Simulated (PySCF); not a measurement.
C2H4ClFSi2, SMILES F[Si@@H](Cl)C#C[SiH3].

Geometry: PBE-D3(BJ)/def2-SVP. The structure was generated by enumeration; whether it is a known compound was not checked.

Calculation: PySCF 2.14.0 with TDDFT-PBE/def2-SVPD.

Vertical excitations. The molecule is in vacuum.

Computed lowest excited states:
```
state  energy (eV)  λ (nm)      f                                                                main pairs
-----  -----------  ------  -----  ------------------------------------------------------------------------
S1            5.16     240  0.001                                          HOMO→LUMO 67 %, HOMO−1→LUMO 16 %
S2            5.34     232  0.003                                        HOMO−1→LUMO 52 %, HOMO→LUMO+1 43 %
S3            5.38     231  0.004                      HOMO−1→LUMO+1 71 %, HOMO→LUMO 18 %, HOMO→LUMO+1 11 %
S4            5.83     213  0.007                                                          HOMO−2→LUMO 98 %
S5            5.95     208  0.001                                                        HOMO−2→LUMO+1 99 %
S6            6.19     200  0.080                                                          HOMO−3→LUMO 90 %
S7            6.24     199  0.024                                                        HOMO−3→LUMO+1 97 %
S8            6.67     186  0.769  HOMO→LUMO+1 19 %, HOMO−5→LUMO 18 %, HOMO−1→LUMO 17 %, HOMO−1→LUMO+1 10 %
S9            6.81     182  0.001                                                          HOMO−4→LUMO 89 %
S10           6.98     178  0.020                                      HOMO−4→LUMO+1 47 %, HOMO−5→LUMO 43 %
T1            4.30     288      0    HOMO−1→LUMO 36 %, HOMO→LUMO+1 28 %, HOMO→LUMO 20 %, HOMO−1→LUMO+1 11 %
T2            4.63     268      0                      HOMO→LUMO 49 %, HOMO−1→LUMO+1 36 %, HOMO−1→LUMO 11 %
T3            4.64     267      0                                        HOMO→LUMO+1 49 %, HOMO−1→LUMO 37 %
T4            5.19     239      0    HOMO−1→LUMO+1 45 %, HOMO→LUMO 25 %, HOMO→LUMO+1 17 %, HOMO−1→LUMO 14 %
```
Triplets are in the Tamm–Dancoff approximation, which puts them higher than full response would, so one can lie above its singlet here.
